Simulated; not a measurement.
## Converging the plane-wave cutoff: NaCl (I4mm, 2 atoms in the cell)

```
CELL_PARAMETERS angstrom
      0.00000     2.82846     2.82846
      2.82846     0.00000     2.82846
      2.82846     2.82846     0.00000
ATOMIC_POSITIONS crystal
  Na 0.00884 0.00884 0.99116
  Cl 0.50000 0.50000 0.50000
```

Level of theory: PBE (plane waves, PAW).

Base settings: basis.ecutwfc = 420 eV; kpoints.mp_grid.grid = 8 8 8; hamiltonian.xc = pbe; hamiltonian.pseudopotentials = {kind: paw} (the program's default PAW files); scf.occupations.method = fermi_dirac; scf.occupations.width = 0.01 eV.

The second cell is the first with its lattice scaled by 0.98.

The mesh stays at the base's, so the ladder's end is converged at best in this setting alone.

The first pressure column holds the program's estimate of the finite-basis (Pulay) stress, which hides part of the cutoff error; the other is without it.

Only quantities that move along the ladder and can be compared are tabulated.

The count of work is k-points × plane waves × bands × iterations; it is no time. 

The starting cell has typed, rounded lattice constants, without a prior relaxation at this level. Its lattice was rescaled by up to half a per cent. One atom was moved a little off its site on purpose.

```tsv
basis.ecutwfc	free energy less the last step's (meV/atom)	energy of the compressed cell less the first (meV/atom)	pressure (GPa)	pressure without the Pulay estimate (GPa)	largest difference of a force vector from the last step's (eV/Å)	count of work / last
145 eV	11965.32	-73.78	-2.95	-294.03	0.061	0.045
170 eV	4974.91	-112.50	0.28	-143.45	0.031	0.059
190 eV	2359.70	-11.32	0.43	-77.14	0.004	0.075
210 eV	1112.06	31.09	0.53	-40.99	0.011	0.076
230 eV	519.12	20.24	0.26	-21.45	0.009	0.077
250 eV	238.91	13.17	0.34	-10.94	0.002	0.094
295 eV	35.43	11.67	0.48	-1.77	0.001	0.12
335 eV	4.93	11.49	0.53	0.12	0.000	0.16
380 eV	0.63	11.57	0.54	0.51	0.000	0.20
420 eV	0.45	11.57	0.54	0.53	0.000	0.24
460 eV	0.33	11.57	0.54	0.53	0.000	0.29
505 eV	0.16	11.59	0.54	0.53	0.000	0.37
565 eV	0.06	11.60	0.54	0.54	0.000	0.38
630 eV	0.05	11.60	0.54	0.54	0.000	0.44
735 eV	0.03	11.60	0.54	0.54	0.000	0.56
840 eV	0.02	11.60	0.54	0.54	0.000	0.65
1010 eV	0.00	11.60	0.54	0.54	0.000	1.0
```

Coarsest basis.ecutwfc that holds the forces within 0.01 eV/Å of the last step, with all finer ones: 230 eV, at 0.077 of the last step's count of work; the step before is off by 0.011 eV/Å.

Coarsest basis.ecutwfc that holds the free energy within 2 meV/atom of the last step, with all finer ones: 380 eV, at 0.20 of the last step's count of work; the step before is off by 4.9 meV/atom.

Coarsest basis.ecutwfc that holds the pressure within 0.05 GPa of the last step, with all finer ones: 335 eV, at 0.16 of the last step's count of work; the step before is off by 0.06 GPa.

The energy difference between the two cells stays within 1 meV/atom of the last step's from 295 eV on, the total only from 380 eV on: much of the error is common to both cells and cancels.

At the lowest cutoff the pressure without the Pulay estimate lies 295 GPa under the last step's, the usual sign of Pulay stress in an incomplete plane-wave basis.

Keys are those of the program.
